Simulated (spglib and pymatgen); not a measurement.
Zr2Te4Cl2O11 in P-1

```cif
data_Cl4O22Te8Zr4
_chemical_formula_sum 'Zr4 Te8 Cl4 O22'
_space_group_name_H-M_alt 'P-1'
_space_group_IT_number 2
_space_group_name_Hall '-P 1'
_cell_length_a 7.83161
_cell_length_b 9.52399
_cell_length_c 10.38555
_cell_angle_alpha 111.191
_cell_angle_beta 108.057
_cell_angle_gamma 98.314
loop_
_atom_site_label
_atom_site_type_symbol
_atom_site_symmetry_multiplicity
_atom_site_Wyckoff_symbol
_atom_site_fract_x
_atom_site_fract_y
_atom_site_fract_z
_atom_site_occupancy
Zr1 Zr 2 i 0.37570 0.10930 0.10920 1
Zr2 Zr 2 i 0.11330 0.38830 0.38190 1
Te1 Te 2 i 0.74070 0.49060 0.20550 1
Te2 Te 2 i 0.01150 0.26420 0.00210 1
Te3 Te 2 i 0.21300 0.02300 0.73690 1
Te4 Te 2 i 0.52280 0.23770 0.53140 1
Cl1 Cl 2 i 0.10300 0.88340 0.37110 1
Cl2 Cl 2 i 0.36580 0.60690 0.10520 1
O1 O 2 i 0.49400 0.14350 0.33140 1
O2 O 2 i 0.33190 0.33440 0.51210 1
O3 O 2 i 0.40910 0.00510 0.89070 1
O4 O 2 i 0.16980 0.12930 0.91690 1
O5 O 2 i 0.92480 0.38430 0.16790 1
O6 O 2 i 0.18120 0.25600 0.17690 1
O7 O 2 i 0.11410 0.49700 0.60170 1
O8 O 2 i 0.28340 0.58650 0.40880 1
O9 O 2 i 0.55160 0.31960 0.15640 1
O10 O 2 i 0.17770 0.91390 0.05870 1
O11 O 2 i 0.93770 0.17470 0.32800 1
```

Task: Decompose the zone-centre vibrations into irreducible representations and say which are IR or Raman active.

Result: Point group -1, 38 atoms in the primitive cell, 114 modes. Γ = 57Ag + 57Au. Acoustic: 3Au. IR active: 54Au. Raman active: 57Ag. Silent: none. (Labels as in phonopy's character tables, standard setting.)

Structure: Materials Project mp-1202980, relaxed with DFT. Analysis: spglib and pymatgen, 0.01 Å.
